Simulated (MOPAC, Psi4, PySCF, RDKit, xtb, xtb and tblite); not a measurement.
Internal rotation in SMILES C(CC#N)=O. Scanned: dihedral C2–C3–C4–O5; all other coordinates were relaxed at GFN2-xTB. Points at φ and −φ are mirror images.

Geometry of the scan point at -160° (Å):
```
8

N      2.4106     0.6442    -0.0931
C      1.3972     0.1239    -0.0112
C      0.1114    -0.5120     0.0993
C     -1.0048     0.4752     0.3841
O     -2.0606     0.1649     0.8468
H      0.1313    -1.2851     0.8728
H     -0.1222    -1.0004    -0.8543
H     -0.7700     1.5168     0.0992
```

GFN2-xTB (xtb and tblite); MMFF94 // GFN2-xTB (RDKit); PBE/def2-TZVP // GFN2-xTB (Psi4); PBE-D3(BJ)/def2-TZVP // GFN2-xTB (Psi4); wB97X-D/def2-TZVP // GFN2-xTB (Psi4); MP2/cc-pVTZ = DF-MP2 (frozen core)/cc-pVTZ // GFN2-xTB (Psi4); HF/cc-pVTZ // GFN2-xTB (Psi4); AM1, restricted, heats of formation // GFN2-xTB (MOPAC); PM3, restricted, heats of formation // GFN2-xTB (MOPAC); GFN1-xTB // GFN2-xTB (xtb); RKS-B3LYP/6-31G* = PySCF with restricted B3LYP/6-31G*, spherical d // GFN2-xTB; RHF/6-31G* = restricted Hartree-Fock/6-31G*, spherical d // GFN2-xTB (PySCF); RKS-B3LYP/LANL2DZ = restricted B3LYP/LANL2DZ // GFN2-xTB run with PySCF 2.14.0; RHF/LANL2DZ = PySCF with restricted Hartree-Fock/LANL2DZ // GFN2-xTB.

Least-squares fit of E(φ) = a0 + Σ (a_n cos nφ + b_n sin nφ), n = 1 to 4, to the 18 scan points, in kcal/mol above the lowest point of each profile (levels whose profile four harmonics don't fit are not listed):

| method | a0 | a1 | b1 | a2 | b2 | a3 | b3 | a4 | b4 | rms of fit |
|---|---|---|---|---|---|---|---|---|---|---|
| GFN2-xTB | 0.86 | 0.91 | 0.00 | 0.13 | 0.00 | -0.38 | 0.00 | -0.04 | 0.00 | 0.02 |
| MMFF94 | 1.63 | 1.39 | 0.00 | -0.24 | 0.00 | -0.94 | 0.00 | 0.04 | 0.00 | 0.04 |
| PBE/def2-TZVP | 1.10 | 0.91 | 0.00 | -0.72 | 0.00 | -0.64 | 0.00 | -0.05 | 0.00 | 0.02 |
| PBE-D3(BJ)/def2-TZVP | 1.08 | 0.89 | 0.00 | -0.71 | 0.00 | -0.64 | 0.00 | -0.05 | 0.00 | 0.02 |
| wB97X-D/def2-TZVP | 1.13 | 0.92 | 0.00 | -0.73 | 0.00 | -0.63 | 0.00 | -0.02 | 0.00 | 0.01 |
| MP2/cc-pVTZ | 0.98 | 0.74 | 0.00 | -0.69 | 0.00 | -0.66 | 0.00 | -0.05 | 0.00 | 0.02 |
| HF/cc-pVTZ | 1.23 | 0.99 | 0.00 | -0.75 | 0.00 | -0.73 | 0.00 | -0.01 | 0.00 | 0.02 |
| AM1 | 1.13 | 0.98 | 0.00 | -0.41 | 0.00 | -0.25 | 0.00 | 0.05 | 0.00 | 0.02 |
| PM3 | 0.74 | 0.70 | 0.00 | -0.30 | 0.00 | -0.29 | 0.00 | 0.03 | 0.00 | 0.01 |
| GFN1-xTB | 0.85 | 0.88 | 0.00 | -0.08 | 0.00 | -0.30 | 0.00 | -0.01 | 0.00 | 0.02 |
| RKS-B3LYP/6-31G* | 1.06 | 0.78 | 0.00 | -0.82 | 0.00 | -0.63 | 0.00 | -0.04 | 0.00 | 0.02 |
| RHF/6-31G* | 1.17 | 0.88 | 0.00 | -0.87 | 0.00 | -0.65 | 0.00 | -0.01 | 0.00 | 0.02 |
| RKS-B3LYP/LANL2DZ | 1.42 | 1.06 | 0.00 | -0.95 | 0.00 | -0.61 | 0.00 | 0.00 | 0.00 | 0.02 |
| RHF/LANL2DZ | 1.47 | 1.17 | 0.00 | -0.96 | 0.00 | -0.73 | 0.00 | 0.02 | 0.00 | 0.02 |
